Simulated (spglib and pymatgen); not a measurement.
KHo(PO3)4: monoclinic, a = 7.9151 Å, b = 12.5018 Å, c = 10.5173 Å, α = 90.00°, β = 111.02°, γ = 90.00°.

Task: Give the spacings of the planes (223) and (-2 2 3) and the angle between them.

Result: d(223) = 1.994 Å, d(-2 2 3) = 2.743 Å, angle between normals 75.5°; both lie in the zone [0 -3 2].

Task: Give the spacings of the planes (3 -2 0) and (0 3 -2) and the angle between them.

Result: d(3 -2 0) = 2.291 Å, d(0 3 -2) = 3.177 Å, angle between normals 119.7°; both lie in the zone [469].

Task: Give the spacings of the planes (-1 2 2) and (-1 3 2) and the angle between them.

Result: d(-1 2 2) = 3.903 Å, d(-1 3 2) = 3.201 Å, angle between normals 11.5°; both lie in the zone [-2 0 -1].

The structure is the DFT-relaxed one (GGA, GGA+U or r2SCAN) of Materials Project entry mp-554505. Worked out with spglib and pymatgen to 0.01 Å.
